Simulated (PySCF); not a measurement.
Gas-phase reaction: 2 CH3F = CH2CF2 + 4 H

Method: PySCF energies plus ideal-gas RRHO corrections (1 bar). † marks an energy on the PBE0/def2-TZVP geometry and frequencies. MP2 and CCSD(T) freeze the core. Open shells (unrestricted): H (multiplicity 2); the rest are closed-shell singlets. MP2 isn't extrapolated to the basis-set limit. CCSD(T) isn't extrapolated to the basis-set limit.

ωB97M-V/def2-TZVP† gives ΔH°(298 K) = 976 kJ.

Question: What do CCSD(T)/def2-TZVPP†, MP2/def2-SVP†, PBE0/def2-SVP† give?

Answer: CCSD(T)/def2-TZVPP†: 983 kJ; MP2/def2-SVP†: 892 kJ; PBE0/def2-SVP†: 930 kJ. For scale, ΔH°(298 K) is 976 kJ at this level, 981 kJ at ωB97X-V/def2-TZVP†, and runs from 780 to 1174 kJ over the 20 levels computed.
